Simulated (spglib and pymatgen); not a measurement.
Space group P-1 (No. 2); a = 6.7885 Å, b = 8.3098 Å, c = 10.0113 Å, α = 105.88°, β = 105.48°, γ = 102.77°

```json
[
 {"atom": "Mn", "site": "2i", "symmetry": "1", "x": "0.2166", "y": "0.2042", "z": "0.7030"},
 {"atom": "Mn", "site": "1d", "symmetry": "-1", "x": "0.5000", "y": "0.0000", "z": "0.0000"},
 {"atom": "V", "site": "2i", "symmetry": "1", "x": "0.3907", "y": "0.4017", "z": "0.1659"},
 {"atom": "V", "site": "2i", "symmetry": "1", "x": "0.0996", "y": "0.7651", "z": "0.6318"},
 {"atom": "V", "site": "2i", "symmetry": "1", "x": "0.2813", "y": "0.8420", "z": "0.2338"},
 {"atom": "Fe", "site": "2i", "symmetry": "1", "x": "0.4570", "y": "0.2936", "z": "0.4817"},
 {"atom": "Fe", "site": "2i", "symmetry": "1", "x": "0.8770", "y": "0.4536", "z": "0.1045"},
 {"atom": "O", "site": "2i", "symmetry": "1", "x": "0.0295", "y": "0.7238", "z": "0.2296"},
 {"atom": "O", "site": "2i", "symmetry": "1", "x": "0.0635", "y": "0.6358", "z": "0.7380"},
 {"atom": "O", "site": "2i", "symmetry": "1", "x": "0.3212", "y": "0.0591", "z": "0.3182"},
 {"atom": "O", "site": "2i", "symmetry": "1", "x": "0.3612", "y": "0.1894", "z": "0.0835"},
 {"atom": "O", "site": "2i", "symmetry": "1", "x": "0.1506", "y": "0.2503", "z": "0.4971"},
 {"atom": "O", "site": "2i", "symmetry": "1", "x": "0.2897", "y": "0.7967", "z": "0.0510"},
 {"atom": "O", "site": "2i", "symmetry": "1", "x": "0.5139", "y": "0.2176", "z": "0.6589"},
 {"atom": "O", "site": "2i", "symmetry": "1", "x": "0.7381", "y": "0.2954", "z": "0.4653"},
 {"atom": "O", "site": "2i", "symmetry": "1", "x": "0.6264", "y": "0.5226", "z": "0.1506"},
 {"atom": "O", "site": "2i", "symmetry": "1", "x": "0.4239", "y": "0.4458", "z": "0.3561"},
 {"atom": "O", "site": "2i", "symmetry": "1", "x": "0.7654", "y": "0.0196", "z": "0.2439"},
 {"atom": "O", "site": "2i", "symmetry": "1", "x": "0.1653", "y": "0.4599", "z": "0.0739"}
]
```

Primitive lattice vectors (Å):
```
 6.7885   0.0000   0.0000
-1.8364   8.1043   0.0000
-2.6728  -3.4143   9.0236
```

Give the reciprocal lattice vectors (with 2π) and the volume of the Brillouin zone.

rows in 1/Å:
```
0.9256  0.2097  0.3535
0.0000  0.7753  0.2933
0.0000  0.0000  0.6963
```

Zone volume 0.4997 Å⁻³.

How many irreducible k-points remain of a Γ-centred 6×5×4 mesh, with time reversal?

62 of 120.

The structure is the DFT-relaxed one (GGA, GGA+U or r2SCAN) of Materials Project entry mp-559387. Analysis: spglib and pymatgen, 0.01 Å.
